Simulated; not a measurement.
The Si1–Si2 bond of H4Si2 (SMILES [SiH2]=[SiH2]) is stretched (multiplicity 1, the rest rigid).
Geometry at rest (charge 0, multiplicity 1):
```xyz
6

Si    -1.063    -0.034     0.183
Si     1.063     0.034    -0.183
H     -1.879     1.172    -0.074
H     -1.802    -1.286    -0.083
H      1.879    -1.172     0.074
H      1.802     1.286     0.083
```

Frozen-core correlation.

Programs: an electronic-structure code (Gaussian orbitals).

FIC-MRCISD+Q on CASSCF(4,4)/cc-pV(T+d)Z, total energies (hartree):

| R (Å) | CASSCF | MRCISD | weight c² of the reference |
|---|---|---|---|
| 2.159 | -580.181761 | -580.414086 | 0.89124 |
| 3.778 | -580.084539 | -580.296985 | 0.89451 |
| 6.908 | -580.090712 | -580.299141 | 0.89695 |

Task: Add the Davidson correction (E_MRCISD − E_CASSCF)(1 − c²)/c² and give the energies above the first point at the three levels.

Result: 
Corrections (hartree): -0.028351, -0.025054, -0.023946. Above the first point (kcal/mol):
- R = 3.778 Å: CASSCF 61.0, MRCISD 73.5, with the correction 75.6
- R = 6.908 Å: CASSCF 57.1, MRCISD 72.1, with the correction 74.9

The program is an electronic-structure code.
